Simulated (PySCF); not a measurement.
Gas-phase reaction: SnH3F + F2 → SnF3 + 3 H

Energies from PySCF, thermal terms from the rigid-rotor harmonic-oscillator model, ideal gas at 1 bar. † marks an energy on the PBE0/def2-TZVP geometry and frequencies. CCSD(T) freezes the core. Open shells (unrestricted): SnF3 (multiplicity 2), H (multiplicity 2); the rest are closed-shell singlets. Sn: scalar-relativistic def2 core potential, no spin-orbit coupling. SnH3F, SnF3: computed as isolated molecules; such fragments, hydroxides, amides, oligomers or adducts are transient or little studied in the gas. CCSD(T) isn't extrapolated to the basis-set limit.

HF/def2-TZVP† gives ΔH°(298 K) = -92 kJ.

### Question
What do ωB97M-V/def2-TZVP†, CCSD(T)/def2-SVP†, CCSD(T)/def2-TZVPP† give?

### Answer
ωB97M-V/def2-TZVP†: 113 kJ; CCSD(T)/def2-SVP†: 124 kJ; CCSD(T)/def2-TZVPP†: 128 kJ. For scale, ΔH°(298 K) is -92 kJ at this level, 113 kJ at ωB97M-V/def2-TZVP†, and runs from -92 to 169 kJ over the 17 levels computed.
